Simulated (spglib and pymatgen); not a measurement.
Simulated powder pattern, Fe Kα, λ = 1.93735 Å (kinematic, ideal powder, no thermal factors, no anomalous dispersion; the 14 strongest lines at most, above 1 %, up to 2θ = 90°):

```csv
2θ (°),I/Imax (%)
30.87,15
41.35,2.0
43.31,16
43.77,44
46.95,100
59.90,38
61.42,5.9
63.27,19
68.91,3.7
76.76,12
77.08,18
82.07,16
87.63,1.8
89.84,13
```

Task: To which candidate does the pattern belong?
A) Y(MnSi)2, I4/mmm (No. 139), a = b = 3.8803 Å, c = 10.5005 Å, α = β = γ = 90.00°
B) YMnNi4, F-43m (No. 216), a = b = c = 6.9449 Å, α = β = γ = 90.00°
C) Y(MnSn)6, P6/mmm (No. 191), a = b = 5.6876 Å, c = 9.1731 Å, α = β = 90.00°, γ = 120.00°
D) Y(SiIr)2, I4/mmm (No. 139), a = b = 4.0681 Å, c = 9.9257 Å, α = β = γ = 90.00°

Result: A, Y(MnSi)2, I4/mmm (No. 139), a = b = 3.8803 Å, c = 10.5005 Å, α = β = γ = 90.00°

Other candidates: Y(SiIr)2, DFT-relaxed, Materials Project mp-4653; YMnNi4, DFT-relaxed, Materials Project mp-1077362; Y(MnSn)6, DFT-relaxed, Materials Project mp-22260.

Structure: Materials Project mp-3854, relaxed with DFT. Analysis: spglib and pymatgen, 0.01 Å.
